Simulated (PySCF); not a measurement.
Gas-phase reaction: GeH₄ + GeH₂ = Ge₂H₆

Computed with PySCF and rigid-rotor harmonic-oscillator thermochemistry at 1 bar. † marks an energy on the PBE0/def2-TZVP geometry and frequencies; other levels use their own. 6-31G* has spherical d functions here. All species are closed-shell singlets. B3LYP is the form with VWN-RPA correlation. Ge: all electrons, no relativistic terms. GeH₂: computed as isolated molecules; such fragments, hydroxides, amides, oligomers or adducts are transient or little studied in the gas.

PBE0/def2-QZVP† gives ΔH°(298 K) = -194 kJ.

Q: What do B3LYP/def2-TZVP†, B3LYP/6-31G*, BLYP/def2-TZVP† give?

A: B3LYP/def2-TZVP†: -165 kJ; B3LYP/6-31G*: -164 kJ; BLYP/def2-TZVP†: -152 kJ. For scale, ΔH°(298 K) is -194 kJ at this level, -181 kJ at ωB97M-V/def2-TZVP†, and runs from -227 to -152 kJ over the 19 levels computed.
